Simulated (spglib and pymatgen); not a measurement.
An unreduced description of a crystal follows.

```
NiBiSe
1.0
   -3.59322    -4.46501     2.46119
   -4.23584     0.93866    -4.48125
   -1.39834    -3.31430    -8.05420
Bi Ni Se
4 4 4
Direct
  0.49592   0.53202   0.89190
  0.22992   0.79802   0.12590
  0.99592   0.03202   0.62590
  0.72992   0.76602   0.39190
  0.34725   0.03202   0.27457
  0.84725   0.53202   0.24323
  0.37859   0.06336   0.74323
  0.87859   0.50068   0.77457
  0.99170   0.28958   0.13012
  0.73414   0.03202   0.88768
  0.23414   0.53202   0.63012
  0.49170   0.27446   0.38768
```

Question: What is the symmetry of this crystal? Give space group, standard cell and sites.

Answer: Cubic, point group 23, Pearson symbol cP12; the primitive cell holds 12 atoms. Sites, in one of the equivalent choices of origin:

Space group P2₁3 (No. 198); a = b = c = 6.2374 Å, α = β = γ = 90.00°

```
atom  site  symmetry       x       y       z
----  ----  --------  ------  ------  ------
Ni      4a       .3.  0.7657  0.7657  0.7657
Bi      4a       .3.  0.1170  0.1170  0.1170
Se      4a       .3.  0.3788  0.3788  0.3788
```

Structure: Materials Project mp-1103017, relaxed with DFT. (spglib and pymatgen; tolerance 0.01 Å.)
